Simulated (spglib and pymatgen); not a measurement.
Simulated powder pattern, Co Kα, λ = 1.79026 Å (kinematic, ideal powder, no thermal factors, no anomalous dispersion; the 14 strongest lines at most, above 1 %, up to 2θ = 90°):

| 2θ (°) | I/Imax (%) |
|---|---|
| 26.79 | 59 |
| 27.19 | 62 |
| 30.88 | 75 |
| 31.34 | 40 |
| 32.71 | 33 |
| 32.93 | 100 |
| 33.15 | 98 |
| 35.59 | 80 |
| 35.74 | 62 |
| 37.54 | 47 |
| 39.79 | 49 |
| 42.07 | 40 |
| 55.21 | 41 |
| 56.08 | 45 |

Question: Which structure gives this pattern?
(A) Cs3ZnBr5, I4/mcm (No. 140), a = b = 9.6986 Å, c = 15.2021 Å, α = β = γ = 90.00°
(B) Rb2ZnBr4, Pnma (No. 62), a = 9.7469 Å, b = 7.6167 Å, c = 13.4492 Å, α = β = γ = 90.00°
(C) Rb2Zn3S4, Ibam (No. 72), a = 5.7476 Å, b = 11.1142 Å, c = 13.5343 Å, α = β = γ = 90.00°
(D) Rb2Zn5Sb4, Cmcm (No. 63), a = 12.4365 Å, b = 7.6056 Å, c = 12.4821 Å, α = β = γ = 90.00°

Answer: B, Rb2ZnBr4, Pnma (No. 62), a = 9.7469 Å, b = 7.6167 Å, c = 13.4492 Å, α = β = γ = 90.00°

Other candidates: Rb2Zn3S4, DFT-relaxed, Materials Project mp-1189283; Cs3ZnBr5, DFT-relaxed, Materials Project mp-1188115; Rb2Zn5Sb4, DFT-relaxed, Materials Project mp-1190975.

Coordinates from mp-570168 of the Materials Project (computed, not measured). Worked out with spglib and pymatgen to 0.01 Å.
